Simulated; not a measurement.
# Stack of Nb2NO2 MXene under Ti2COS MXene, shifted by two thirds of the diagonal in a perpendicular field, part 2 of 4

Wanted: the out-of-plane response of the stack of Nb2NO2 MXene under Ti2COS MXene, shifted by two thirds of the diagonal. A positive field points along +c.

Plane-wave DFT, PBE-D3(BJ), built-in PAW.

So far. Step 2 (Relaxing the slab): The lattice constant a goes from 3.090 to 3.097 Å.

### 3. Atoms held, field 0, start network

A sawtooth potential applies the field, turning back in the middle of the vacuum. With the dipole correction the typed value is the field outside the slab. The induced dipole is small, so the SCF threshold is tight.

The cell differs from the one that the last finished run ended in (c 57.024 → 30.252 Å).

Contents of input.yaml:

```yaml
crystal:
  lattice:
    - [3.0971859534, 0.0, 0.0]
    - [-1.5485929767, 2.6822417158, 0.0]
    - [0.0, 0.0, 30.2515568102]
  atoms:
    - { symbol: O, position: [0.3333333333, 0.6666666667, 0.2975053501] }
    - { symbol: Nb, position: [0.6666666667, 0.3333333333, 0.3334229974] }
    - { symbol: "N", position: [0.0, 0.0, 0.3732755218] }
    - { symbol: Nb, position: [0.3333333333, 0.6666666667, 0.4131629695] }
    - { symbol: O, position: [0.6666666667, 0.3333333333, 0.4487513484] }
    - { symbol: S, position: [0.0, 0.0, 0.538719813] }
    - { symbol: Ti, position: [0.3333333333, 0.6666666667, 0.5910212677] }
    - { symbol: C, position: [0.6666666667, 0.3333333333, 0.6301428245] }
    - { symbol: Ti, position: [0.0, 0.0, 0.6736322889] }
    - { symbol: O, position: [0.3333333333, 0.6666666667, 0.7024946499] }
kpoints:
  mp_grid: { grid: [18, 18, 1] }
  band_path:
    path: [[0, 0, 0], [0.5, 0, 0], [0.33333333, 0.33333333, 0], [0, 0, 0]]
    npoints: 16
hamiltonian:
  xc: pbe
  dispersion: d3bj
scf:
  occupations: { method: fermi_dirac, width: 0.05 }
  convergence: { dr2_threshold: 1.0e-10 }
efield:
  axis: 3
  dipole_correction: true
  ramp_position: 0.97
  ramp_width: 0.06
  amplitude: 0
output:
  dos: { projected: true, e_range: [-6, 5] }
  bader: true
  write_potential: true
  write_density: true
  volumetric_format: npy
  elf: true
```

Command:

```sh
$ dft run input.yaml --threads 4 --pin off --max-ram 12288MiB --backend cpu --events-out ev --progress --plain --runs-dir out
```

Numbers of over 12 decimals in the logs are rounded to 6 here.

Log:

```text
[...]
Crystal: 10 atoms, lattice volume = 251.312 Å³
Basis set: ecut = 420 eV, 4889 PW (Γ)
Bands: 52, of which v1, the nominal top of the filled ones, is band 42 counted from 1 (41 counted from 0)
Symmetry: 6 space group operations
[...]
k-points: 37 of 324 (time reversal used)
[...]
SCF iter   1: F=—  HF=-17355.703164 eV  |F-HF|=—  |Δ(HF+E_count)|=         —  Δρ=1.07e-2  dr2=9.56e0  ethr=1.77e-3  p=0.042 e·Å  D=3.01e-2 V/Å  ΔV_dip=-0.91 eV  dr2_dipole=5.19e0  V_vac-E_F(+/−)=5.00/5.91 eV  ⟨swp⟩=7.5  Hψ=8935  notcnv=0
efield: sawtooth ramp at fractional position 0.9700 (set: `efield.ramp_position`, or a place that a band, a saddle search or an elastic batch's reference lends), width 0.0600; the density the first Hamiltonian is built on has a dipole p = 0.042 e·Å; the dipole correction subtracts the counter field D = 3.01e-2 V/Å, which shifts the + side's vacuum level by -0.91 eV against the − side's; the planar-averaged density in the ramp window peaks in size at 1.1e-5 e/Å³
[...]
SCF iter   2: F=—  HF=-17355.571782 eV  |F-HF|=—  |Δ(HF+E_count)|=   1.31e-1  Δρ=3.29e-3  dr2=6.08e-2  ethr=1.77e-3  p=0.003 e·Å  D=2.39e-3 V/Å  ΔV_dip=-0.07 eV  dr2_dipole=5.83e-3  V_vac-E_F(+/−)=5.54/5.62 eV  ⟨swp⟩=2.0  Hψ=2424  notcnv=0  defer=9
[...]
SCF iter  11: F=-17355.567085 eV  HF=-17355.567085 eV  |F-HF|=3.93e-10  |Δ(HF+E_count)|=   3.28e-9  Δρ=1.25e-7  dr2=2.30e-11  ethr=1.00e-12  p=0.008 e·Å  D=5.52e-3 V/Å  ΔV_dip=-0.17 eV  dr2_dipole=4.81e-13  V_vac-E_F(+/−)=5.51/5.68 eV  ⟨swp⟩=11.1  Hψ=5979  notcnv=0
SCF 1 converged in 11 iterations: F = -17355.567085 eV  dr2 = 2.30e-11
[...]
NSCF: frozen V_eff on 49 k-points
efield: sawtooth ramp at fractional position 0.9700 (kept from the solve that this one continues, or follows in the run), width 0.0600; the density the first Hamiltonian is built on has a dipole p = 0.008 e·Å; the dipole correction subtracts the counter field D = 5.52e-3 V/Å, which shifts the + side's vacuum level by -0.17 eV against the − side's; the planar-averaged density in the ramp window peaks in size at 1.8e-6 e/Å³
[...]
SCF converged after 11 iterations
Free energy (F): -17355.567085 eV
[...]
Internal energy: -17355.544466 eV  (E = F + TS)
E sigma→0 (E₀):  -17355.555775 eV
Entropy (-TS):   -0.022620 eV (-2.262 meV/atom)
Fermi energy:    3.345775 eV
Dipole field:    D = 0.005526 V/Å  (p = 0.007674 e·Å, saw-weighted, corrected)
Work function:   Φ+ = 5.5123 eV   Φ− = 5.6795 eV
Levels:          The Fermi level and band energies are counted from a zero that moves with the ramp; work functions are not
[...]
--- Band table (eV; the first three rows and the last of 37) ---
  k-point 0: bands = [... 38 lower, 2.1255, 2.2294, 3.1441, 3.8912, 3.8912, 4.1792, 4.1792, 4.3082, ... 6 higher]
  k-point 1: bands = [... 38 lower, 2.2710, 2.3308, 3.0961, 3.4965, 3.6183, 4.1319, 4.3356, 4.3912, ... 6 higher]
  k-point 2: bands = [... 38 lower, 2.3620, 2.6072, 2.8421, 3.1455, 3.2700, 3.9821, 4.4435, 4.5552, ... 6 higher]
  k-point 36: bands = [... 38 lower, 0.7269, 0.9353, 3.3417, 3.4816, 3.4901, 4.5491, 4.7176, 5.4476, ... 6 higher]
--- Bader charges: 10 sites ---
  site symbol  charge [e]  shift [e]
     0      O     -1.1656     0.0003
     1     Nb      2.0632     0.0001
     2      N     -1.7930     0.0006
     3     Nb      2.0639     0.0001
     4      O     -1.1686     0.0004
     5      S     -0.7605     0.0005
     6     Ti      1.6732     0.0009
     7      C     -1.7358     0.0008
     8     Ti      1.9656     0.0009
     9      O     -1.1424     0.0014
  estimated error of the sums over rays = 9.3e-4 e
```

It took 44 s on 4 threads of Intel Xeon Platinum 8375C at 2.90GHz (Ice Lake), shared host; peak memory 1 GiB; 2.8 min of CPU time.

Numbers from this step:

```
energy at zero smearing        : -17355.5558 eV
work function, upper face      : 5.512 eV
work function, lower face      : 5.679 eV
dipole along the normal        : 0.007674 e·Å
step between the vacuum levels : -0.1672 eV
```

Running mean over a fixed 2.7 Å (it still follows the layers) of the planar mean; the ramp of the sawtooth is left out. Table of electron's electrostatic potential energy less the Fermi level by z:

| z (Å) | electron's electrostatic potential energy less the Fermi level (eV) |
| --- | --- |
| 3.5 | 5.68 |
| 4.0 | 5.68 |
| 4.5 | 5.68 |
| 5.0 | 5.68 |
| 5.5 | 5.68 |
| 6.0 | 5.67 |
| 6.5 | 5.64 |
| 7.0 | 5.45 |
| 7.5 | 4.19 |
| 8.0 | 1.51 |
| 8.5 | -2.47 |
| 9.0 | -7.53 |
| 9.5 | -11.4 |
| 10.0 | -13.8 |
| 10.5 | -14.6 |
| 11.0 | -15.3 |
| 11.5 | -15.5 |
| 12.0 | -14.8 |
| 12.5 | -14.0 |
| 13.0 | -11.9 |
| 13.5 | -8.38 |
| 14.0 | -3.57 |
| 14.5 | -0.419 |
| 15.0 | 0.148 |
| 15.5 | -0.835 |
| 16.0 | -2.68 |
| 16.5 | -5.41 |
| 17.0 | -7.77 |
| 17.5 | -8.29 |
| 18.0 | -8.38 |
| 18.5 | -8.51 |
| 19.0 | -8.91 |
| 19.5 | -9.13 |
| 20.0 | -9.53 |
| 20.5 | -8.51 |
| 21.0 | -6.50 |
| 21.5 | -3.86 |
| 22.0 | -0.588 |
| 22.5 | 2.66 |
| 23.0 | 4.82 |
| 23.5 | 5.41 |
| 24.0 | 5.49 |
| 24.5 | 5.51 |
| 25.0 | 5.51 |
| 25.5 | 5.51 |
| 26.0 | 5.51 |
| 26.5 | 5.51 |
| 27.0 | 5.51 |

The density of states has structure finer than the step of the table below, so its rows give means over 0.2 eV, whole bins alone (the curve runs from -6 to 1.99 eV). Peaks (eV: height): -4.87: 12.5, -4.70: 19.0, -4.54: 18.0, -4.29: 13.3, -3.71: 17.1, 1.72: 14.2, 1.80: 18.4.

Density of states against energy, zero at the Fermi level; means over each step:

| energy (eV) | density of states (states/eV a cell) |
| --- | --- |
| -5.8 | 4.22 |
| -5.6 | 5.67 |
| -5.4 | 7.46 |
| -5.2 | 4.85 |
| -5.0 | 8.92 |
| -4.8 | 12.4 |
| -4.6 | 12.2 |
| -4.4 | 8.82 |
| -4.2 | 5.70 |
| -4.0 | 4.40 |
| -3.8 | 10.0 |
| -3.6 | 4.53 |
| -3.4 | 1.72 |
| -3.2 | 1.85 |
| -3.0 | 3.24 |
| -2.8 | 5.88 |
| -2.6 | 5.25 |
| -2.4 | 4.08 |
| -2.2 | 3.45 |
| -2.0 | 4.86 |
| -1.8 | 3.35 |
| -1.6 | 3.87 |
| -1.4 | 3.57 |
| -1.2 | 4.62 |
| -1.0 | 3.82 |
| -0.8 | 2.98 |
| -0.6 | 1.64 |
| -0.4 | 2.14 |
| -0.2 | 1.96 |
| 0.0 | 3.12 |
| 0.2 | 2.87 |
| 0.4 | 3.27 |
| 0.6 | 4.24 |
| 0.8 | 4.70 |
| 1.0 | 3.81 |
| 1.2 | 7.85 |
| 1.4 | 7.24 |
| 1.6 | 9.50 |
| 1.8 | 12.4 |

Projected DOS per atom over height of the atomic layer and energy from the Fermi level. Layers: O Nb N Nb O S Ti C Ti O from below.

Ten even steps from '_' (0.00 states/eV) to '@' (3.65 states/eV), each cell a mean:
```
__--..--____==__@@__
__==__==____::__**__
__==__==____..__::__
__::__::____..__--__
__..__..____..__..__
__..__..____..__..__
__..__..____________
__________::________
__::__::__::________
__..__..__--__..____
__________--....____
__________::::::..__
__________::--==....
__________--::--....
__________..________
::__..__::--::::..::
--__..__--..________
==....__==::__....**
##..__..++....::--%%
--..__..==..____..--
::..__..::______::++
::..____..______....
```
Columns: height of the atomic layer (Å) from 9 to 21.3 (not evenly spaced); rows upwards: energy from the Fermi level (eV) from -5.96 to 1.96.

Electronic bands along the path, in eV, zero at the Fermi level:

| point | band 39 | band 40 | band 41 | band 42 | band 43 | band 44 | band 45 | band 46 |
| --- | --- | --- | --- | --- | --- | --- | --- | --- |
| Γ | -1.22 | -1.12 | -0.20 | 0.55 | 0.55 | 0.83 | 0.83 | 0.96 |
| halfway | -1.66 | -1.22 | -0.63 | 0.19 | 0.19 | 0.54 | 1.33 | 1.41 |
| M | -2.08 | -1.62 | -0.74 | -0.09 | 0.86 | 1.54 | 1.58 | 1.78 |
| halfway | -2.28 | -1.95 | -1.23 | 0.75 | 0.85 | 0.97 | 1.59 | 1.61 |
| K | -2.62 | -2.41 | 0.00 | 0.14 | 0.14 | 1.20 | 1.37 | 2.10 |
| halfway | -1.69 | -1.28 | -1.10 | -0.49 | 0.75 | 1.16 | 1.35 | 1.51 |
| Γ | -1.22 | -1.12 | -0.20 | 0.55 | 0.55 | 0.83 | 0.83 | 0.96 |

Valence density in the ca plane at fractional y = 0.667, with atoms of O and Nb and Ti within 0.2 Å of it. It is the smooth field of the valence electrons, not physical close to the nuclei.

Ten steps, logarithmic in the rise over the least value, from '0' (0.00 × 1e0 e/Å³) to '9' (9.27 × 1e0 e/Å³), each cell a mean:
```
00000000000000001123444443323333211234443222
00000000000000000123554443323333211234443222
00000000000000012333443333444332100123333333
00000000000000024665322234677531100112234676
00000000000000136886422236888731000011226999
00000000000000136987422236888741000011226999
00000000000000025665322235787531000112234787
00000000000000012343333333454332100123333343
```
Columns run along c (16.0 Å, from fractional 0.09 to 0.62 of the cell), rows up along a (3.1 Å). Atoms in or near the plane, at fractional coordinates: O at (0.30, 0.33), Nb at (0.41, 0.33), Ti at (0.59, 0.33).

Electrostatic potential energy in the ca plane at fractional y = 0.667, with atoms of O and Nb and Ti within 0.2 Å of it. With pseudopotentials it is smooth inside the atoms' cores, unlike the true potential.

Values in eV, 5 rows by 16 columns, each cell a mean:
```
  2   7   7  -3   2   3   1  -8  -2   7   9   9   9   9   9   9
 -5   6   8   1   0  -5   2  -3   0   8   9   9   9   9   9   9
-24   5   8   6 -14 -29   0   3 -23   2   9   9   9   9   9   9
-27   4   8   6 -17 -33  -2   3 -31  -2   9   9   9   9   9   9
-12   6   8   4  -4 -14   2   0  -3   7   9   9   9   9   9   9
```
Columns run along c (16.0 Å, from fractional 0.42 to 0.95 of the cell; values clipped at the 3rd and 97th percentile), rows up along a (3.1 Å). Atoms in or near the plane, at fractional coordinates: Ti at (0.59, 0.33), O at (0.70, 0.33).

ELF in the ca plane at fractional y = 0.667, with atoms of O and Nb and Ti within 0.2 Å of it. It is the smooth field of the valence electrons, not physical close to the nuclei.

Ten even steps from '0' (0.00) to '9' (0.83), each cell a mean:
```
11342366312467410589997323788422111100000000
11442366422477410589997324788422100000000000
53222353232234300378874111467411246531000000
98411222688521100134532566223213899963100000
68731224866940000001113625511127968984100000
58731225855940000001113625511127967984100000
98521222688621000124432676323214899973100000
63211343233234200367874122366311367631000000
```
Columns run along c (16.0 Å, from fractional 0.30 to 0.83 of the cell), rows up along a (3.1 Å). Atoms in or near the plane, at fractional coordinates: Nb at (0.41, 0.33), Ti at (0.59, 0.33), O at (0.70, 0.33).

The work function of the upper face is 5.51 eV.

### 4. Single point, field 0.1 V/Å

input.yaml: that of step 3 with these lines changed.

```diff
@@ -30,8 +30,6 @@
   dipole_correction: true
-  ramp_position: 0.97
-  ramp_width: 0.06
-  amplitude: 0
+  ramp_position: 0.948
+  ramp_width: 0.1062
+  amplitude: 0.1
 output:
-  dos: { projected: true, e_range: [-6, 5] }
-  bader: true
   write_potential: true
@@ -39,2 +37 @@
   volumetric_format: npy
-  elf: true
```

Log:

```text
[...]
Crystal: 10 atoms, lattice volume = 251.312 Å³
Basis set: ecut = 420 eV, 4889 PW (Γ)
Bands: 52, of which v1, the nominal top of the filled ones, is band 42 counted from 1 (41 counted from 0)
Symmetry: 6 space group operations
[...]
k-points: 37 of 324 (time reversal used)
[...]
k-point 0: bands = [... 38 lower, 2.1229, 2.2321, 3.1401, 3.8940, 3.8940, 4.1810, 4.1810, 4.3051, ... 6 higher]
  k-point 1: bands = [... 38 lower, 2.2682, 2.3328, 3.0924, 3.4981, 3.6201, 4.1351, 4.3326, 4.3878, ... 6 higher]
  k-point 2: bands = [... 38 lower, 2.3642, 2.6042, 2.8425, 3.1421, 3.2711, 3.9856, 4.4406, 4.5513, ... 6 higher]
  k-point 36: bands = [... 38 lower, 0.7340, 0.9348, 3.3382, 3.4782, 3.4864, 4.5524, 4.7244, 5.4434, ... 6 higher]
[key lines of the parts left out:]
SCF converged after 15 iterations
Free energy (F): -17355.570899 eV
Fermi energy:    3.344702 eV
Dipole field:    D = 0.049387 V/Å  (p = 0.068590 e·Å, saw-weighted, corrected)
```

Run time: 26 s. Hardware: 4 threads; peak memory 0.98 GiB; 99 s of CPU time.

The dipole is 0.0686 e·Å, 0.0609 e·Å from its value without field.

### 5. Single point, field -0.1 V/Å

input.yaml: that of step 4 with these lines changed.

```diff
@@ -32,3 +32,3 @@
   ramp_width: 0.1062
-  amplitude: 0.1
+  amplitude: -0.1
 output:
```

Log:

```text
[...]
Crystal: 10 atoms, lattice volume = 251.312 Å³
Basis set: ecut = 420 eV, 4889 PW (Γ)
Bands: 52, of which v1, the nominal top of the filled ones, is band 42 counted from 1 (41 counted from 0)
Symmetry: 6 space group operations
[...]
k-points: 37 of 324 (time reversal used)
[...]
k-point 0: bands = [... 38 lower, 2.1282, 2.2266, 3.1481, 3.8883, 3.8883, 4.1773, 4.1773, 4.3113, ... 6 higher]
  k-point 1: bands = [... 38 lower, 2.2738, 2.3288, 3.0999, 3.4948, 3.6165, 4.1287, 4.3385, 4.3946, ... 6 higher]
  k-point 2: bands = [... 38 lower, 2.3598, 2.6102, 2.8417, 3.1489, 3.2689, 3.9787, 4.4464, 4.5561, ... 6 higher]
  k-point 36: bands = [... 38 lower, 0.7199, 0.9357, 3.3451, 3.4850, 3.4938, 4.5459, 4.7109, 5.4519, ... 6 higher]
[key lines of the parts left out:]
SCF converged after 15 iterations
Free energy (F): -17355.569364 eV
Fermi energy:    3.346859 eV
Dipole field:    D = -0.038341 V/Å  (p = -0.053249 e·Å, saw-weighted, corrected)
```

Wall time 25 s (4 threads); peak memory 1 GiB.

The dipole is -0.0532 e·Å, -0.0609 e·Å from its value without field.

### 6. Atoms held, field 0.2 V/Å

input.yaml: that of step 5 with these lines changed.

```diff
@@ -32,3 +32,3 @@
   ramp_width: 0.1062
-  amplitude: -0.1
+  amplitude: 0.2
 output:
```

Log:

```text
[...]
Crystal: 10 atoms, lattice volume = 251.312 Å³
Basis set: ecut = 420 eV, 4889 PW (Γ)
Bands: 52, of which v1, the nominal top of the filled ones, is band 42 counted from 1 (41 counted from 0)
Symmetry: 6 space group operations
[...]
k-points: 37 of 324 (time reversal used)
[...]
k-point 0: bands = [... 38 lower, 2.1197, 2.2343, 3.1355, 3.8963, 3.8963, 4.1823, 4.1823, 4.3015, ... 6 higher]
  k-point 1: bands = [... 38 lower, 2.2649, 2.3343, 3.0881, 3.4993, 3.6214, 4.1378, 4.3291, 4.3839, ... 6 higher]
  k-point 2: bands = [... 38 lower, 2.3660, 2.6007, 2.8423, 3.1381, 3.2717, 3.9885, 4.4371, 4.5468, ... 6 higher]
  k-point 36: bands = [... 38 lower, 0.7407, 0.9339, 3.3343, 3.4743, 3.4822, 4.5551, 4.7306, 5.4387, ... 6 higher]
[key lines of the parts left out:]
SCF converged after 15 iterations
Free energy (F): -17355.580804 eV
Fermi energy:    3.343091 eV
Dipole field:    D = 0.093251 V/Å  (p = 0.129511 e·Å, saw-weighted, corrected)
```

The job ended after 27 s (4 threads; peak memory 0.99 GiB).

The dipole is 0.130 e·Å, 0.122 e·Å from its value without field.

### 7. Single point, field -0.2 V/Å

input.yaml: that of step 6 with these lines changed.

```diff
@@ -32,3 +32,3 @@
   ramp_width: 0.1062
-  amplitude: 0.2
+  amplitude: -0.2
 output:
```

Log:

```text
[...]
Crystal: 10 atoms, lattice volume = 251.312 Å³
Basis set: ecut = 420 eV, 4889 PW (Γ)
Bands: 52, of which v1, the nominal top of the filled ones, is band 42 counted from 1 (41 counted from 0)
Symmetry: 6 space group operations
[...]
k-points: 37 of 324 (time reversal used)
[...]
k-point 0: bands = [... 38 lower, 2.1303, 2.2233, 3.1516, 3.8850, 3.8850, 4.1749, 4.1749, 4.3139, ... 6 higher]
  k-point 1: bands = [... 38 lower, 2.2760, 2.3262, 3.1031, 3.4926, 3.6141, 4.1249, 4.3409, 4.3933, ... 6 higher]
  k-point 2: bands = [... 38 lower, 2.3571, 2.6127, 2.8408, 3.1518, 3.2673, 3.9748, 4.4488, 4.5523, ... 6 higher]
  k-point 36: bands = [... 38 lower, 0.7124, 0.9356, 3.3480, 3.4879, 3.4970, 4.5421, 4.7037, 5.4556, ... 6 higher]
[key lines of the parts left out:]
SCF converged after 15 iterations
Free energy (F): -17355.577735 eV
Fermi energy:    3.347395 eV
Dipole field:    D = -0.082211 V/Å  (p = -0.114178 e·Å, saw-weighted, corrected)
```

Run time: 26 s. Hardware: 4 threads; peak memory 1 GiB.

The dipole is -0.114 e·Å, -0.122 e·Å from its value without field.

### 8. Atoms held, field 0.35 V/Å

input.yaml: that of step 7 with these lines changed.

```diff
@@ -30,6 +30,8 @@
   dipole_correction: true
-  ramp_position: 0.948
-  ramp_width: 0.1062
-  amplitude: -0.2
+  ramp_position: 0.9286
+  ramp_width: 0.1449
+  amplitude: 0.35
 output:
+  dos: { projected: true, e_range: [-6, 5] }
+  bader: true
   write_potential: true
@@ -37 +39,2 @@
   volumetric_format: npy
+  elf: true
```

Log:

```text
[...]
Crystal: 10 atoms, lattice volume = 251.312 Å³
Basis set: ecut = 420 eV, 4889 PW (Γ)
Bands: 52, of which v1, the nominal top of the filled ones, is band 42 counted from 1 (41 counted from 0)
Symmetry: 6 space group operations
[...]
k-points: 37 of 324 (time reversal used)
[...]
--- Bader charges: 10 sites ---
  site symbol  charge [e]  shift [e]
     0      O     -1.1764     0.0003
     1     Nb      2.0574     0.0000
     2      N     -1.7932     0.0006
     3     Nb      2.0647     0.0001
     4      O     -1.1685     0.0004
     5      S     -0.7607     0.0005
     6     Ti      1.6741     0.0009
     7      C     -1.7352     0.0008
     8     Ti      1.9685     0.0010
     9      O     -1.1307     0.0014
  estimated error of the sums over rays = 9.4e-4 e
[key lines of the parts left out:]
SCF converged after 15 iterations
Free energy (F): -17355.607085 eV
Fermi energy:    3.340296 eV
Dipole field:    D = 0.159055 V/Å  (p = 0.220901 e·Å, saw-weighted, corrected)
```

Run time: 53 s. Hardware: 4 threads; peak memory 1 GiB.

The dipole is 0.221 e·Å, 0.213 e·Å from its value without field.

(Continued in part 3 of 4.)

[Logs are printed without paths, hosts, clocks, repeated set-up lines and the standing remarks that a program may print on its own settings, such as how far it seeks lower states.]

[Hosts, paths, dates, database ids (printed as entryN), source tags and the programs' standing remarks are cut or masked in the printed files.]

[Maps of the electrostatic potential energy from the program leave out the sawtooth potential of an applied field or a dipole correction, so their vacuum need not be flat; planar profiles and work functions include it.]

[The density of states shown here was stored with 400 of the rows of the run's finer table, so its peaks can read low, often by over a quarter, or be missed, and its means over a window can be off by a tenth or more.]
